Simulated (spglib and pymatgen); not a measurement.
**Pr₄Mn₂As₅ structure problem**

```cif
data_As5Mn2Pr4
_chemical_formula_sum 'Pr4 Mn2 As5'
_space_group_name_H-M_alt 'P-3m1'
_space_group_IT_number 164
_space_group_name_Hall '-P 3 2"'
_cell_length_a 4.21572
_cell_length_b 4.21572
_cell_length_c 17.58174
_cell_angle_alpha 90.000
_cell_angle_beta 90.000
_cell_angle_gamma 120.000
loop_
_atom_site_label
_atom_site_type_symbol
_atom_site_symmetry_multiplicity
_atom_site_Wyckoff_symbol
_atom_site_fract_x
_atom_site_fract_y
_atom_site_fract_z
_atom_site_occupancy
Pr1 Pr 2 d 0.33333 0.66667 0.10077 1
Pr2 Pr 2 c 0.00000 0.00000 0.30208 1
Mn1 Mn 2 d 0.66667 0.33333 0.45219 1
As1 As 2 d 0.33333 0.66667 0.40998 1
As2 As 2 d 0.66667 0.33333 0.20282 1
As3 As 1 a 0.00000 0.00000 0.00000 1
```

List the strongest reflections for Cu Kα radiation (λ = 1.54184 Å).

Simulated powder pattern, Cu Kα, λ = 1.54184 Å (kinematic, ideal powder, no thermal factors, no anomalous dispersion; the 30 strongest lines at most, above 1 %, up to 2θ = 90°):

```
2θ (°)  I/Imax (%)                      hkl
------  ----------  -----------------------
25.33          2.4                   (0005)
26.43           18    (1 0 -1 2)+(0 1 -1 2)
28.81          100    (0 1 -1 3)+(1 0 -1 3)
31.86           31    (0 1 -1 4)+(1 0 -1 4)
35.44          8.5    (0 1 -1 5)+(1 0 -1 5)
39.43           20    (1 0 -1 6)+(0 1 -1 6)
42.91           57               (1 1 -2 0)
43.75           31    (1 0 -1 7)+(0 1 -1 7)
46.49          1.8                   (0009)
50.48          2.3               (1 1 -2 5)
51.10          2.9    (0 2 -2 2)+(2 0 -2 2)
52.01          6.2               (0 0 0 10)
52.51           19    (2 0 -2 3)+(0 2 -2 3)
53.18          2.9    (0 1 -1 9)+(1 0 -1 9)
54.42          6.6    (2 0 -2 4)+(0 2 -2 4)
56.83          2.1    (2 0 -2 5)+(0 2 -2 5)
57.04          2.4               (1 1 -2 7)
59.68          6.0    (0 2 -2 6)+(2 0 -2 6)
60.90          2.9               (1 1 -2 8)
62.94           10    (0 2 -2 7)+(2 0 -2 7)
65.10          3.8               (1 1 -2 9)
68.88          2.3    (2 1 -3 2)+(1 2 -3 2)
69.64           16              (1 1 -2 10)
70.05           16    (1 2 -3 3)+(2 1 -3 3)
71.68          5.7    (1 2 -3 4)+(2 1 -3 4)
73.76          1.9    (1 2 -3 5)+(2 1 -3 5)
74.87          8.5  (0 1 -1 13)+(1 0 -1 13)
76.27          5.9    (2 1 -3 6)+(1 2 -3 6)
78.61          9.3               (3 0 -3 0)
79.20           11    (2 1 -3 7)+(1 2 -3 7)
```

The structure is the DFT-relaxed one (GGA, GGA+U or r2SCAN) of Materials Project entry mp-1095424. (spglib and pymatgen; tolerance 0.01 Å.)
